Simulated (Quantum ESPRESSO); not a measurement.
# AlN/SiC(110) interfaces, stepped through the in-plane cubic lattice constant, part 3 of 10

What law, if any, do the results for AlN/SiC(110) interfaces follow against the in-plane cubic lattice constant?

Quantum ESPRESSO 7.5; plane-wave DFT, PBE, GBRV ultrasoft pseudopotentials.

So far. Step 2 (Relaxing cell and ions, 4.34 Å):  The last row is no step: it is a fresh SCF in the final cell with a new plane-wave basis, +0 meV from the row before.

The structure was built from a prototype and need not be the compound's stable phase.

## Step 5: Relaxing cell and ions, 4.34 Å

System of this step: SiC, held at a = 4.34 Å in the (110) plane. Symmetry: Imm2, No. 44, orthorhombic system. Conventional cell: a = 3.069 Å, b = 3.120 Å, c = 4.340 Å, α = 90.00°, β = 90.00°, γ = 90.00°. Nearest to Si lie 4 C at 1.88 to 1.90 Å. Nearest to C lie 4 Si at 1.88 to 1.90 Å. Farther neighbours are not listed.

The input, m0.relax.in:

```
&control
  prefix = 'm0.relax'
  outdir = './out'
  pseudo_dir = './pseudo'
  nstep = 70
  forc_conv_thr = 0.0004
  calculation = 'vc-relax'
/
&system
  ibrav = 0
  nat = 4
  ntyp = 2
  ecutwfc = 48
  ecutrho = 240
  occupations = 'smearing'
  smearing = 'fd'
  degauss = 0.002
/
&electrons
  conv_thr = 1e-09
  mixing_beta = 0.4
  electron_maxstep = 120
/
&ions
/
&cell
  cell_dofree = 'z'
  press_conv_thr = 0.4
/
ATOMIC_SPECIES
  Si  28.0850  si_pbe_v1.uspp.F.UPF
  C   12.0110  c_pbe_v1.2.uspp.F.UPF
CELL_PARAMETERS angstrom
  4.34000000000000 0.00000000000000 0.00000000000000
  0.00000000000000 3.06884343034962 0.00000000000000
  0.00000000000000 0.00000000000000 3.12009311563645
ATOMIC_POSITIONS crystal
  Si  0.000000000000 0.000000000000 0.000000000000
  C   0.250000000000 0.500000000000 0.000000000000
  Si  0.500000000000 0.500000000000 0.500000000000
  C   0.750000000000 0.000000000000 0.500000000000
K_POINTS automatic
  3 4 4 0 0 0
```

Run with:

```bash
> OMP_NUM_THREADS=1 mpirun -n 4 pw.x -nk 2 -in m0.relax.in > m0.relax.out
```

What it wrote:

```text
[banner, memory and clock lines left out]
Program PWSCF v.7.5 starts

          URL

     Found identity + ( -0.5000 -0.5000 -0.5000) symmetry
     This is a supercell, fractional translations are disabled
     Message from routine setup:
     using ibrav=0 with symmetry is DISCOURAGED, use correct ibrav instead

     bravais-lattice index     =            0
     lattice parameter (alat)  =       8.2014  a.u.
     unit-cell volume          =     280.4327 (a.u.)^3
     number of atoms/cell      =            4
     number of atomic types    =            2
     number of electrons       =        16.00
     number of Kohn-Sham states=           12
     kinetic-energy cutoff     =      48.0000  Ry
     charge density cutoff     =     240.0000  Ry
     scf convergence threshold =      1.0E-09
     mixing beta               =       0.4000
     number of iterations used =            8  plain     mixing
     energy convergence thresh.=      1.0E-04
     force convergence thresh. =      4.0E-04
     press convergence thresh. =      4.0E-01
     Exchange-correlation= SLA  PW   PBE  PBE
                           (   1   4   3   4   0   0   0)
     nstep                     =           70

     celldm(1)=   8.201411  celldm(2)=   0.000000  celldm(3)=   0.000000
     celldm(4)=   0.000000  celldm(5)=   0.000000  celldm(6)=   0.000000

     crystal axes: (cart. coord. in units of alat)
               a(1) = (   1.000000   0.000000   0.000000 )
               a(2) = (   0.000000   0.707107   0.000000 )
               a(3) = (   0.000000   0.000000   0.718915 )

     reciprocal axes: (cart. coord. in units 2 pi/alat)
               b(1) = (  1.000000  0.000000  0.000000 )
               b(2) = (  0.000000  1.414214  0.000000 )
               b(3) = (  0.000000  0.000000  1.390984 )

     PseudoPot. # 1 for Si read from file:
     ./pseudo/si_pbe_v1.uspp.F.UPF
     Pseudo is Ultrasoft + core correction, Zval =  4.0
     Generated by new atomic code, or converted to UPF format
     Using radial grid of  899 points,  6 beta functions with:
                l(1) =   0
                l(2) =   0
                l(3) =   1
                l(4) =   1
                l(5) =   2
                l(6) =   2
     Q(r) pseudized with  8 coefficients,  rinner =    0.900   0.900   0.900
                                                       0.900   0.900

     PseudoPot. # 2 for C  read from file:
     ./pseudo/c_pbe_v1.2.uspp.F.UPF
     Pseudo is Ultrasoft + core correction, Zval =  4.0
     Generated by new atomic code, or converted to UPF format
     Using radial grid of  721 points,  4 beta functions with:
                l(1) =   0
                l(2) =   0
                l(3) =   1
                l(4) =   1
     Q(r) pseudized with  8 coefficients,  rinner =    1.100   1.100   1.100

     atomic species   valence    mass     pseudopotential
     Si                4.00    28.08500     Si( 1.00)
     C                 4.00    12.01100     C ( 1.00)

      4 Sym. Ops. (no inversion) found

   Cartesian axes

     site n.     atom                  positions (alat units)
         1        Si     tau(   1) = (   0.0000000   0.0000000   0.0000000  )
         2        C      tau(   2) = (   0.2500000   0.3535534   0.0000000  )
         3        Si     tau(   3) = (   0.5000000   0.3535534   0.3594577  )
         4        C      tau(   4) = (   0.7500000   0.0000000   0.3594577  )

     number of k points=    18  Fermi-Dirac smearing, width (Ry)=  0.0020
                       cart. coord. in units 2pi/alat
        k(    1) = (   0.0000000   0.0000000   0.0000000), wk =   0.0416667
        k(    2) = (   0.0000000   0.0000000   0.3477460), wk =   0.0833333
        k(    3) = (   0.0000000   0.0000000  -0.6954921), wk =   0.0416667
        k(    4) = (   0.0000000   0.3535534   0.0000000), wk =   0.0833333
        k(    5) = (   0.0000000   0.3535534   0.3477460), wk =   0.1666667
        k(    6) = (   0.0000000   0.3535534  -0.6954921), wk =   0.0833333
        k(    7) = (   0.0000000  -0.7071068   0.0000000), wk =   0.0416667
        k(    8) = (   0.0000000  -0.7071068   0.3477460), wk =   0.0833333
        k(    9) = (   0.0000000  -0.7071068  -0.6954921), wk =   0.0416667
        k(   10) = (   0.3333333   0.0000000   0.0000000), wk =   0.0833333
        k(   11) = (   0.3333333   0.0000000   0.3477460), wk =   0.1666667
        k(   12) = (   0.3333333   0.0000000  -0.6954921), wk =   0.0833333
        k(   13) = (   0.3333333   0.3535534   0.0000000), wk =   0.1666667
        k(   14) = (   0.3333333   0.3535534   0.3477460), wk =   0.3333333
        k(   15) = (   0.3333333   0.3535534  -0.6954921), wk =   0.1666667
        k(   16) = (   0.3333333  -0.7071068   0.0000000), wk =   0.0833333
        k(   17) = (   0.3333333  -0.7071068   0.3477460), wk =   0.1666667
        k(   18) = (   0.3333333  -0.7071068  -0.6954921), wk =   0.0833333

     Dense  grid:    17593 G-vectors     FFT dimensions: (  45,  30,  30)

     Smooth grid:    12555 G-vectors     FFT dimensions: (  40,  25,  27)

     Initial potential from superposition of free atoms

     starting charge      15.9986, renormalised to      16.0000
     Starting wfcs are   16 randomized atomic wfcs

     per-process dynamical memory:    18.8 Mb

     Self-consistent Calculation

     iteration #  1     ecut=    48.00 Ry     beta= 0.40
     Davidson diagonalization with overlap
     ethr =  1.00E-02,  avg # of iterations =  3.3

     total energy              =     -42.08897845 Ry
     estimated scf accuracy    <       0.87150866 Ry

     iteration #  2     ecut=    48.00 Ry     beta= 0.40
     Davidson diagonalization with overlap
     ethr =  5.45E-03,  avg # of iterations =  2.0

     total energy              =     -42.22317986 Ry
     estimated scf accuracy    <       0.03133473 Ry

     iteration #  3     ecut=    48.00 Ry     beta= 0.40
     Davidson diagonalization with overlap
     ethr =  1.96E-04,  avg # of iterations =  4.1

     total energy              =     -42.22733118 Ry
     estimated scf accuracy    <       0.00877203 Ry

     iteration #  4     ecut=    48.00 Ry     beta= 0.40
     Davidson diagonalization with overlap
     ethr =  5.48E-05,  avg # of iterations =  1.8

     total energy              =     -42.22796999 Ry
     estimated scf accuracy    <       0.00077327 Ry

     iteration #  5     ecut=    48.00 Ry     beta= 0.40
     Davidson diagonalization with overlap
     ethr =  4.83E-06,  avg # of iterations =  3.9

     total energy              =     -42.22797407 Ry
     estimated scf accuracy    <       0.00024016 Ry

[...]
Starting wfcs are   16 randomized atomic wfcs

     per-process dynamical memory:    32.1 Mb

     Self-consistent Calculation

     iteration #  1     ecut=    48.00 Ry     beta= 0.40
     Davidson diagonalization with overlap
     c_bands:  1 eigenvalues not converged
     c_bands:  1 eigenvalues not converged
     c_bands:  1 eigenvalues not converged
     ethr =  1.00E-06,  avg # of iterations = 16.6

     total energy              =     -42.08939269 Ry
     estimated scf accuracy    <       0.88045897 Ry

     iteration #  2     ecut=    48.00 Ry     beta= 0.40
     Davidson diagonalization with overlap
     ethr =  5.50E-03,  avg # of iterations =  2.0

     total energy              =     -42.22357804 Ry
     estimated scf accuracy    <       0.03074816 Ry

     iteration #  3     ecut=    48.00 Ry     beta= 0.40
     Davidson diagonalization with overlap
     ethr =  1.92E-04,  avg # of iterations =  2.8

     total energy              =     -42.22764671 Ry
     estimated scf accuracy    <       0.00871249 Ry

     iteration #  4     ecut=    48.00 Ry     beta= 0.40
     Davidson diagonalization with overlap
     ethr =  5.45E-05,  avg # of iterations =  1.8

     total energy              =     -42.22814754 Ry
     estimated scf accuracy    <       0.00083171 Ry

     iteration #  5     ecut=    48.00 Ry     beta= 0.40
     Davidson diagonalization with overlap
     ethr =  5.20E-06,  avg # of iterations =  3.3

     total energy              =     -42.22812254 Ry
     estimated scf accuracy    <       0.00020480 Ry

     iteration #  6     ecut=    48.00 Ry     beta= 0.40
     Davidson diagonalization with overlap
     ethr =  1.28E-06,  avg # of iterations =  2.2

     total energy              =     -42.22816384 Ry
     estimated scf accuracy    <       0.00000460 Ry

     iteration #  7     ecut=    48.00 Ry     beta= 0.40
     Davidson diagonalization with overlap
     ethr =  2.87E-08,  avg # of iterations =  3.2

     total energy              =     -42.22816418 Ry
     estimated scf accuracy    <       0.00000989 Ry

     iteration #  8     ecut=    48.00 Ry     beta= 0.40
     Davidson diagonalization with overlap
     ethr =  2.87E-08,  avg # of iterations =  2.0

     total energy              =     -42.22816549 Ry
     estimated scf accuracy    <       0.00000026 Ry

     iteration #  9     ecut=    48.00 Ry     beta= 0.40
     Davidson diagonalization with overlap
     ethr =  1.60E-09,  avg # of iterations =  2.4

     total energy              =     -42.22816557 Ry
     estimated scf accuracy    <          4.6E-09 Ry

     iteration # 10     ecut=    48.00 Ry     beta= 0.40
     Davidson diagonalization with overlap
     ethr =  2.91E-11,  avg # of iterations =  3.8

     total energy              =     -42.22816557 Ry
     estimated scf accuracy    <          9.7E-09 Ry

     iteration # 11     ecut=    48.00 Ry     beta= 0.40
     Davidson diagonalization with overlap
     ethr =  2.91E-11,  avg # of iterations =  2.0

     total energy              =     -42.22816558 Ry
     estimated scf accuracy    <          2.1E-10 Ry

     iteration # 12     ecut=    48.00 Ry     beta= 0.40
     Davidson diagonalization with overlap
     ethr =  1.29E-12,  avg # of iterations =  2.7

     End of self-consistent calculation

          k = 0.0000 0.0000 0.0000 (  1559 PWs)   bands (ev):

    -5.9288  -0.8705   1.7203   6.1231   6.3470   9.3985   9.4983   9.5197
    10.7793  13.7205  15.6701  16.6334

          k = 0.0000 0.0000 0.3491 (  1565 PWs)   bands (ev):

    -5.1379  -0.9254   2.2164   3.9011   6.7440   6.9251   7.9699   9.3421
    12.6273  16.6032  16.8568  17.0097

          k = 0.0000 0.0000-0.6981 (  1576 PWs)   bands (ev):

    -2.9556  -2.9556   3.5463   3.5463   5.1434   5.1435   8.3093   8.3093
    15.0230  15.0230  18.3579  18.3579

          k = 0.0000 0.3536 0.0000 (  1575 PWs)   bands (ev):

    -5.1146  -0.8552   2.2415   3.9586   6.7287   6.8248   8.0315   9.2387
    12.4137  16.4464  16.6815  17.2951

          k = 0.0000 0.3536 0.3491 (  1573 PWs)   bands (ev):

    -4.3372  -0.6663   2.4495   4.4831   4.7810   6.1107   7.5423   7.5616
    13.5212  14.6424  15.8191  18.7223

          k = 0.0000 0.3536-0.6981 (  1556 PWs)   bands (ev):

    -2.2301  -2.2301   3.3045   3.3045   5.6523   5.6523   6.3413   6.3413
    13.1554  13.1554  15.9498  15.9498

          k = 0.0000-0.7071 0.0000 (  1568 PWs)   bands (ev):

    -2.8689  -2.8689   3.5579   3.5579   5.1893   5.1893   8.1800   8.1800
    14.8434  14.8435  18.1063  18.1063

          k = 0.0000-0.7071 0.3491 (  1566 PWs)   bands (ev):

    -2.1691  -2.1691   3.2569   3.2569   5.6737   5.6737   6.3489   6.3489
    13.0819  13.0819  15.8861  15.8862

          k = 0.0000-0.7071-0.6981 (  1572 PWs)   bands (ev):

    -0.9193  -0.9193   1.6422   1.6422   6.2989   6.2989   6.3071   6.3071
    10.8455  10.8455  13.8205  13.8205

          k = 0.3333 0.0000 0.0000 (  1594 PWs)   bands (ev):

    -5.2036  -3.1321   4.4605   6.7141   6.9264   7.7043   8.2518   8.4228
    12.0797  14.6274  14.9819  16.8079

          k = 0.3333 0.0000 0.3491 (  1577 PWs)   bands (ev):

    -4.4441  -2.5443   2.6024   4.4875   6.3890   7.4253   8.6132   8.8489
    13.7307  15.5007  17.0592  17.3878

          k = 0.3333 0.0000-0.6981 (  1566 PWs)   bands (ev):

    -2.5722  -2.5722   1.3887   1.3887   7.7940   7.7940   8.4072   8.4072
    15.3046  15.3046  16.5239  16.5239

          k = 0.3333 0.3536 0.0000 (  1581 PWs)   bands (ev):

    -4.4197  -2.5113   2.7159   4.6047   6.3701   7.2418   8.4716   8.8172
    13.5384  15.2978  17.1773  17.5101

          k = 0.3333 0.3536 0.3491 (  1569 PWs)   bands (ev):

    -3.6760  -1.9385   2.8401   4.3911   4.4567   6.0907   7.3852   8.3801
    14.4890  15.4764  17.3223  17.7693

          k = 0.3333 0.3536-0.6981 (  1572 PWs)   bands (ev):

    -1.8884  -1.8884   2.0115   2.0115   5.6052   5.6052   7.2893   7.2893
    13.7062  13.7062  17.8356  17.8356

          k = 0.3333-0.7071 0.0000 (  1574 PWs)   bands (ev):

    -2.4830  -2.4830   1.4293   1.4293   7.7722   7.7722   8.2820   8.2820
    15.0996  15.0996  16.4624  16.4624

          k = 0.3333-0.7071 0.3491 (  1572 PWs)   bands (ev):

    -1.8264  -1.8264   2.0193   2.0193   5.5722   5.5722   7.2440   7.2440
    13.6739  13.6739  17.7953  17.7953

          k = 0.3333-0.7071-0.6981 (  1544 PWs)   bands (ev):

    -0.7452  -0.7452   2.1571   2.1571   4.9609   4.9609   5.0867   5.0867
    13.5108  13.5108  16.6102  16.6103

     the Fermi energy is    10.1367 ev

!    total energy              =     -42.22816558 Ry
     estimated scf accuracy    <          5.9E-12 Ry
     smearing contrib. (-TS)   =      -0.00000000 Ry
     internal energy E=F+TS    =     -42.22816558 Ry

     The total energy is F=E-TS. E is the sum of the following terms:
     one-electron contribution =      11.18764598 Ry
     hartree contribution      =       4.68683549 Ry
     xc contribution           =     -16.24544527 Ry
     ewald contribution        =     -41.85720178 Ry

     convergence has been achieved in  12 iterations

     Forces acting on atoms (cartesian axes, Ry/au):

     atom    1 type  1   force =    -0.00002394    0.00000000    0.00000000
     atom    2 type  2   force =     0.00002336    0.00000000    0.00000000
     atom    3 type  1   force =    -0.00002383    0.00000000    0.00000000
     atom    4 type  2   force =     0.00002441    0.00000000    0.00000000

     Total force =     0.000048     Total SCF correction =     0.000000

     Computing stress (Cartesian axis) and pressure

          total   stress  (Ry/bohr**3)                   (kbar)     P=       31.25
   0.00021051   0.00000000   0.00000000           30.97        0.00        0.00
   0.00000000   0.00042662   0.00000000            0.00       62.76        0.00
   0.00000000   0.00000000   0.00000026            0.00        0.00        0.04

     XML data file, charge density, pseudopotentials, collected wavefunctions

                                        0.00s GPU  (    1230 calls)
```

The job ended after 11 s (4 MPI ranks of Intel Xeon at 2.70GHz, shared host; peak memory 0.29 GiB; 42 s of CPU time).

Relaxation path:

```csv
step,energy less that of the first step (eV),largest force (eV/Å),volume (Å³)
1,0.0000,0.1289,41.56
2,-0.0018,0.0008,41.40
3,-0.0018,0.0006,41.40
4,-0.0018,0.0006,41.40
```

```csv
cell as run,before,after,change
a (Å),4.340,4.340,+0.0 %
b (Å),3.069,3.069,-0.0 %
c (Å),3.120,3.108,-0.4 %
volume (Å³/atom),10.39,10.35,-0.4 %
```

 The last row is no step: it is a fresh SCF in the final cell with a new plane-wave basis, +0 meV from the row before.

Numbers from this step:

| Property | Result |
| --- | --- |
| free energy | -574.5435 eV |
| Fermi energy | 10.14 eV |

[end of part 3 of 10]

[Logs are printed without paths, hosts, clocks, repeated set-up lines and the standing remarks that a program may print on its own settings, such as how far it seeks lower states.]

[Hosts, paths, dates, database ids (printed as entryN), source tags and the programs' standing remarks are cut or masked in the printed files.]

[Maps of the electrostatic potential energy from the unnamed code leave out the sawtooth potential of an applied field or a dipole correction, so their vacuum need not be flat; planar profiles and work functions include it.]
